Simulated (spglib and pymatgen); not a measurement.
CaCoF6: one structure

A powder of CaCoF₆ is trigonal.

Simulated powder pattern, Cu Kα, λ = 1.54184 Å (kinematic, ideal powder, no thermal factors, no anomalous dispersion; the 18 strongest lines at most, above 1 %, up to 2θ = 90°):

```
2θ (°)  I/Imax (%)
------  ----------
18.74          5.7
20.54           14
23.25          100
31.99           28
34.21          6.4
39.29           29
41.77          9.6
47.54           13
52.05           33
55.05           12
55.57          4.4
59.86           12
61.25           14
66.89          5.0
69.51          3.7
76.89          6.3
77.32          5.4
84.49          5.9
```

**Question.** Index the lines and give the lattice centring and cell parameters.

**Answer.** Centring R, a = b = 5.2425 Å, c = 14.2067 Å, α = β = 90.00°, γ = 120.00°. Lines: 18.74° (0003), 20.54° (1 0 -1 1), 23.25° (0 1 -1 2), 31.99° (1 0 -1 4), 34.21° (1 1 -2 0), 39.29° (2 -1 -1 3)+(1 1 -2 3), 41.77° (2 0 -2 2), 47.54° (0 2 -2 4), 52.05° (2 -1 -1 6)+(1 1 -2 6), 55.05° (3 -2 -1 2)+(1 2 -3 2), 55.57° (0 1 -1 8), 59.86° (3 -1 -2 4)+(2 1 -3 4), 61.25° (3 0 -3 0), 66.89° (2 0 -2 8), 69.51° (1 1 -2 9)+(2 -1 -1 9), 76.89° (3 1 -4 2)+(4 -1 -3 2), 77.32° (1 2 -3 8)+(3 -2 -1 8), 84.49° (2 2 -4 6)+(4 -2 -2 6). The structure behind the pattern has space group R-3, hexagonal axes (No. 148); the lines alone need not fix it.

The structure is the DFT-relaxed one (GGA, GGA+U or r2SCAN) of Materials Project entry mp-1398496. Worked out with spglib and pymatgen to 0.01 Å.
